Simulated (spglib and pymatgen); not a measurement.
```cif
data_Tb6Zn22
_chemical_formula_sum 'Tb6 Zn22'
_space_group_name_H-M_alt 'Immm'
_space_group_IT_number 71
_space_group_name_Hall '-I 2 2'
_cell_length_a 4.36226
_cell_length_b 8.69239
_cell_length_c 12.89297
_cell_angle_alpha 90.000
_cell_angle_beta 90.000
_cell_angle_gamma 90.000
loop_
_atom_site_label
_atom_site_type_symbol
_atom_site_symmetry_multiplicity
_atom_site_Wyckoff_symbol
_atom_site_fract_x
_atom_site_fract_y
_atom_site_fract_z
_atom_site_occupancy
Tb1 Tb 2 a 0.00000 0.00000 0.00000 1
Tb2 Tb 4 i 0.00000 0.00000 0.29228 1
Zn1 Zn 2 d 0.00000 0.50000 0.00000 1
Zn2 Zn 4 h 0.00000 0.17890 0.50000 1
Zn3 Zn 8 l 0.00000 0.35905 0.34400 1
Zn4 Zn 8 l 0.00000 0.28337 0.14012 1
```

Question: Do the factor-group analysis of the Γ-point phonons.

Answer: Point group mmm, 14 atoms in the primitive cell, 42 modes. Γ = 6Ag + 3B1g + 3B2g + 6B3g + 2Au + 8B1u + 8B2u + 6B3u. Acoustic: B1u + B2u + B3u. IR active: 7B1u + 7B2u + 5B3u. Raman active: 6Ag + 3B1g + 3B2g + 6B3g. Silent: 2Au. (Labels as in phonopy's character tables, standard setting.)

Structure: Materials Project mp-1104325, relaxed with DFT. (spglib and pymatgen; tolerance 0.01 Å.)
